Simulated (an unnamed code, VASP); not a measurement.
# TiZnSi (TiZnSi in the AlB2 type) in two plane-wave programs

Wanted: the spread between two codes on one cell, functional and k mesh. The cell is generated by rule, not measured, and may not be a known phase. The cell is taken from a series of runs on this material, whose earlier steps may have relaxed, scaled, displaced or heated it; both programs get it as it stands.

Calculated with the unnamed code; plane waves, with VASP 6.6.1 beside it; PBEsol.

The structure was built from a prototype and need not be the compound's stable phase.

### 1. Set-up

Symmetry: P-6m2, No. 187, hexagonal system. Conventional cell: a = 4.104 Å, b = 4.104 Å, c = 2.877 Å, α = 90.00°, β = 90.00°, γ = 120.00°. Nearest to Ti lie 6 Si at 2.77 Å and 6 Zn at 2.77 Å and 2 Ti at 2.88 Å. Nearest to Si lie 3 Zn at 2.37 Å and 6 Ti at 2.77 Å. Nearest to Zn lie 3 Si at 2.37 Å and 6 Ti at 2.77 Å. Farther neighbours are not listed.

### 2. VASP: relaxation of cell and atoms, PBEsol

The relaxed volume is the usual yardstick between codes: in a stiff, nearly cubic crystal its relative difference is about their pressure difference at one cell divided by the bulk modulus.

Lines of VASP's logs that name or quote its potential files are left out.

INCAR reads:

```
SYSTEM = TiZnSi
PREC = Accurate
ENCUT = 500
EDIFF = 1E-07
NELM = 120
ISMEAR = 1
SIGMA = 0.2
LREAL = .FALSE.
ALGO = Normal
GGA = PS
NBANDS = 20
LASPH = .TRUE.
LORBIT = 11
LWAVE = .FALSE.
LCHARG = .FALSE.
ISIF = 3
IBRION = 2
NSW = 80
EDIFFG = -0.005
GGA_COMPAT = .FALSE.
NELMIN = 4
KPAR = 2
```

POSCAR reads:

```
TiZnSi
1.0
    4.1042370000     -0.0000030000      0.0000000000
   -2.0521160000      3.5543750000      0.0000000000
    0.0000000000      0.0000000000      2.8774410000
Ti Si Zn
1 1 1
Direct
    0.0000000000      0.0000000000      0.0000000000
    0.3333333677      0.6666665729      0.4999998262
    0.6666666323      0.3333334271      0.4999998262
```

KPOINTS reads:

```
Automatic mesh
0
Gamma
9 9 10
0 0 0
```

The projector-augmented-wave data sets are Ti_sv, Si and Zn (PBE family, release 64).

The run is started by

```
$ mpirun -np 2 vasp_std
```

Numbers of over 12 decimals in the logs are rounded to 6 here.

Output:

```text
[banner, memory and clock lines left out]
running    2 mpi-ranks, on    1 nodes
 distrk:  each k-point on    1 cores,    2 groups
 distr:  one band on    1 cores,    1 groups

 POSCAR found type information on POSCAR TiSiZn
 POSCAR found :  3 types and       3 ions
|                                                                             |
|               ----> ADVICE to this user running VASP <----                  |
|                                                                             |
|     You enforced a specific xc type in the INCAR file but a different       |
|     [... a line on the potential file left out ...]
|     I HOPE YOU KNOW WHAT YOU ARE DOING!                                     |
|                                                                             |

 LDA part: xc-table for (Slater+PW92), standard interpolation
 POSCAR, INCAR and KPOINTS ok, starting setup
 FFT: planning ... GRIDC
 FFT: planning ... GRID_SOFT
 FFT: planning ... GRID
 WAVECAR not read
 entering main loop
       N       E                     dE             d eps       ncg     rms          rms(c)
DAV:   1     0.193583924869E+03    0.19358E+03   -0.13580E+04  2888   0.178E+03
DAV:   2    -0.544937869711E+01   -0.19903E+03   -0.19432E+03  2892   0.393E+02
DAV:   3    -0.184985100474E+02   -0.13049E+02   -0.12818E+02  3776   0.105E+02
DAV:   4    -0.189638002172E+02   -0.46529E+00   -0.46193E+00  3964   0.156E+01
DAV:   5    -0.189761623258E+02   -0.12362E-01   -0.12360E-01  3676   0.242E+00    0.127E+01
DAV:   6    -0.171438909928E+02    0.18323E+01   -0.13088E+01  3616   0.490E+01    0.518E+00
DAV:   7    -0.168532322241E+02    0.29066E+00   -0.25284E+00  3464   0.150E+01    0.414E+00
DAV:   8    -0.167971456691E+02    0.56087E-01   -0.27311E-01  3668   0.867E+00    0.146E+00
DAV:   9    -0.167855202081E+02    0.11625E-01   -0.42278E-02  4152   0.263E+00    0.416E-01
DAV:  10    -0.167844803373E+02    0.10399E-02   -0.45919E-03  4244   0.915E-01    0.213E-01
DAV:  11    -0.167845353504E+02   -0.55013E-04   -0.82589E-04  3872   0.283E-01    0.380E-02
DAV:  12    -0.167845378516E+02   -0.25013E-05   -0.10270E-04  3536   0.721E-02    0.243E-02
DAV:  13    -0.167845378838E+02   -0.32220E-07   -0.45741E-06  3808   0.222E-02    0.859E-03
DAV:  14    -0.167845381243E+02   -0.24043E-06   -0.58888E-07  3768   0.765E-03    0.198E-03
DAV:  15    -0.167845380276E+02    0.96679E-07   -0.41322E-08  1964   0.190E-03
   1 F= -.16784538E+02 E0= -.16783307E+02  d E =-.167845E+02
 curvature:   0.00 expect dE= 0.000E+00 dE for cont linesearch  0.000E+00
 trial: gam= 0.00000 g(F)=  0.546E-42 g(S)=  0.366E-03 ort = 0.000E+00 (trialstep = 0.100E+01)
 search vector abs. value=  0.366E-03
 bond charge predicted
       N       E                     dE             d eps       ncg     rms          rms(c)
DAV:   1    -0.167912258821E+02   -0.66878E-02   -0.10363E-01  3884   0.509E+00    0.660E-01
DAV:   2    -0.167858192008E+02    0.54067E-02   -0.35293E-02  3424   0.305E+00    0.204E-01
DAV:   3    -0.167847655461E+02    0.10537E-02   -0.42120E-03  3372   0.602E-01    0.132E-01
DAV:   4    -0.167845680826E+02    0.19746E-03   -0.87436E-04  4288   0.405E-01    0.520E-02
DAV:   5    -0.167845597136E+02    0.83690E-05   -0.12858E-04  4388   0.127E-01    0.348E-02
DAV:   6    -0.167845738819E+02   -0.14168E-04   -0.51375E-05  4180   0.779E-02    0.653E-03
DAV:   7    -0.167845744825E+02   -0.60060E-06   -0.85567E-06  3588   0.234E-02    0.343E-03
DAV:   8    -0.167845743694E+02    0.11308E-06   -0.65923E-07  3504   0.664E-03    0.551E-04
DAV:   9    -0.167845743712E+02   -0.18176E-08   -0.30277E-08  1796   0.232E-03
   2 F= -.16784574E+02 E0= -.16783353E+02  d E =-.363436E-04
 trial-energy change:   -0.000036  1 .order   -0.000046   -0.000366    0.000274
 step:   0.5496(harm=  0.5718)  dis= 0.00000  next Energy=   -16.784637 (dE=-0.989E-04)
 bond charge predicted
       N       E                     dE             d eps       ncg     rms          rms(c)
DAV:   1    -0.167859839586E+02   -0.14096E-02   -0.20981E-02  3868   0.228E+00    0.297E-01
DAV:   2    -0.167848765852E+02    0.11074E-02   -0.70867E-03  3444   0.139E+00    0.905E-02
DAV:   3    -0.167846729403E+02    0.20364E-03   -0.82801E-04  3400   0.266E-01    0.592E-02
DAV:   4    -0.167846337473E+02    0.39193E-04   -0.18166E-04  4296   0.186E-01    0.235E-02
DAV:   5    -0.167846329245E+02    0.82279E-06   -0.26255E-05  4404   0.585E-02    0.157E-02
DAV:   6    -0.167846379122E+02   -0.49877E-05   -0.10426E-05  4172   0.372E-02    0.288E-03
DAV:   7    -0.167846382270E+02   -0.31480E-06   -0.17832E-06  3600   0.111E-02    0.150E-03
DAV:   8    -0.167846382778E+02   -0.50787E-07   -0.13168E-07  2464   0.282E-03
   3 F= -.16784638E+02 E0= -.16783412E+02  d E =-.100250E-03
 curvature:  -0.29 expect dE=-0.109E-05 dE for cont linesearch -0.957E-07
 trial: gam=-0.01981 g(F)=  0.187E-45 g(S)=  0.383E-05 ort = 0.111E-04 (trialstep = 0.910E+00)
 search vector abs. value=  0.354E-05
 reached required accuracy - stopping structural energy minimisation
```

Hardware: 2 MPI ranks of Intel Xeon Platinum 8375C at 2.90GHz (Ice Lake), shared host.

Parts of OUTCAR (step 2):

```text
ion  position               nearest neighbor table
   1  0.000  0.000  0.000-   2 2.77   3 2.77   3 2.77   2 2.77   3 2.77   2 2.77   3 2.77   2 2.77
                             2 2.77   3 2.77   2 2.77   3 2.77
   2  0.333  0.667  0.500-   3 2.37   3 2.37   3 2.37   1 2.77   1 2.77   1 2.77   1 2.77   1 2.77
                             1 2.77
   3  0.667  0.333  0.500-   2 2.37   2 2.37   2 2.37   1 2.77   1 2.77   1 2.77   1 2.77   1 2.77
                             1 2.77

  LATTYP: Found a hexagonal cell.
 ALAT       =     4.1042370000
 C/A-ratio  =     0.7010903610

 Subroutine GETGRP returns: Found 12 space group operations
 (whereof 12 operations were pure point group operations)

The static configuration has the point symmetry D_3h.

 Found     72 irreducible k-points:

   k-points           NKPTS =     72   k-points in BZ     NKDIM =     72   number of bands    NBANDS=     20

   dimension x,y,z NGX =    30 NGY =   30 NGZ =   24
   dimension x,y,z NGXF=    60 NGYF=   60 NGZF=   48

   ENCUT  =  500.0 eV  36.75 Ry    6.06 a.u.   7.48  7.48  5.25*2*pi/ulx,y,z

   NELECT =      28.0000    total number of electrons

 k-points in reciprocal lattice and weights: Automatic mesh
   0.00000000  0.00000000  0.00000000       0.001
   0.11111111 -0.00000000  0.00000000       0.007
   0.22222222  0.00000000  0.00000000       0.007
   0.33333333 -0.00000000  0.00000000       0.007
   0.44444444  0.00000000  0.00000000       0.007
   0.11111111  0.11111111  0.00000000       0.007
   0.22222222  0.11111111  0.00000000       0.015
   0.33333333  0.11111111  0.00000000       0.015
   0.44444444  0.11111111  0.00000000       0.007
[...]
0.33333333  0.22222222  0.50000000       0.015
   0.33333333  0.33333333  0.50000000       0.002

 average (electrostatic) potential at core
       1 -72.2818       2 -81.0710       3 -31.6772

 E-fermi :   8.5613

 k-point     1 :       0.0000    0.0000    0.0000
  band No.  band energies     occupation
    ...
     10       0.6068      2.00000
     11       5.1964      2.00000
     12       5.1964      2.00000
     13       6.9212      2.00000
     14       8.4434      1.83065
     15      10.1671     -0.00000
     16      10.1671     -0.00000
     17      10.2494     -0.00000
     18      10.2494     -0.00000
     19      12.6083      0.00000
    ...

 k-point     2 :       0.1111   -0.0000    0.0000
  band No.  band energies     occupation
    ...
      9       0.6047      2.00000
     10       0.6050      2.00000
     11       4.4955      2.00000
     12       5.1828      2.00000
     13       6.9900      2.00000
     14       9.0433     -0.00343
     15       9.7318     -0.00000
     16       9.8862     -0.00000
     17      10.1088     -0.00000
     18      10.2430     -0.00000
    ...

 k-point     3 :       0.2222    0.0000    0.0000
  band No.  band energies     occupation
    ...
      9       0.5995      2.00000
     10       0.6004      2.00000
     11       3.2537      2.00000
     12       5.1442      2.00000
     13       6.7884      2.00000
     14       8.9978     -0.00849
     15       9.4072     -0.00000
     16       9.8432     -0.00000
     17      10.2271     -0.00000
     18      10.5195     -0.00000
    ...

  Total        0.0069418      0.0069418     -0.0119111     -0.0000000      0.0000000     -0.0000000
  in kB        0.2643650      0.2643650     -0.4536119     -0.0000000      0.0000000     -0.0000000
  external PRESSURE =       0.0250394 kB  Pullay stress =       0.0000000 kB

  energy-cutoff  :      500.00
  volume of cell :       42.07
      direct lattice vectors                 reciprocal lattice vectors
     4.107815992 -0.000003003 -0.000000000     0.243438466  0.140549033  0.000000000
    -2.053905494  3.557474500  0.000000000     0.000000205  0.281098409  0.000000000
     0.000000000 -0.000000000  2.878895031    -0.000000000 -0.000000000  0.347355492

 POSITION                                       TOTAL-FORCE (eV/Angst)
 -----------------------------------------------------------------------------------
      0.00000     -0.00000      0.00000         0.000000     -0.000000      0.000000
      0.00000      2.37165      1.43945        -0.000000      0.000000      0.000000
      2.05391      1.18582      1.43945        -0.000000      0.000000      0.000000
 -----------------------------------------------------------------------------------
    total drift:                                0.000105     -0.000106      0.000110

  FREE ENERGIE OF THE ION-ELECTRON SYSTEM (eV)
  ---------------------------------------------------
  free  energy   TOTEN  =       -16.7846382778 eV

  energy  without entropy=      -16.7809599442  energy(sigma->0) =      -16.78341217

 reached required accuracy - stopping structural energy minimisation

 total charge
# of ion       s       p       d       tot
------------------------------------------
    1        2.168   6.115   2.023  10.306
    2        0.732   0.907   0.000   1.639
    3        0.636   0.698   9.725  11.059
--------------------------------------------------
tot          3.537   7.719  11.748  23.004

[... 3 further parts left out ...]
```

CONTCAR:

```
TiZnSi
   1.00000000000000
     4.1078159923495621   -0.0000030027148269   -0.0000000000000000
    -2.0539054940802459    3.5574744996386056    0.0000000000000000
     0.0000000000000000   -0.0000000000000000    2.8788950307542041
  Ti              Si              Zn
     1     1     1
Direct
     0.0000000000000000    0.0000000000000000    0.0000000000000000
     0.3333333676999999    0.6666665728999988    0.4999998262000034
     0.6666666323000001    0.3333334271000012    0.4999998262000034
```

[end of part 1 of 2]

[Lines on the potential files, build, host, timing and source positions are cut from VASP's logs without a mark.]

[Logs are printed without paths, hosts, clocks, repeated set-up lines and the standing remarks that a program may print on its own settings, such as how far it seeks lower states.]

[Hosts, paths, dates, database ids (printed as entryN), source tags and the programs' standing remarks are cut or masked in the printed files.]

[VASP runs that did not converge can be left out without a line of their own.]
